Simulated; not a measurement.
Potential energy curve for N₂, singlet.

Calculation: FIC MRCISD+Q on CASSCF(10,8)/aug-cc-pVTZ, frozen core.

### Question
Relative to R = 1.11 Å, what are the energies at R = 0.93, 1.03, 1.64, 2.20 Å?

### Answer
77.2 kcal/mol at 0.93 Å, 10.8 kcal/mol at 1.03 Å, 141.4 kcal/mol at 1.64 Å, 209.5 kcal/mol at 2.20 Å.
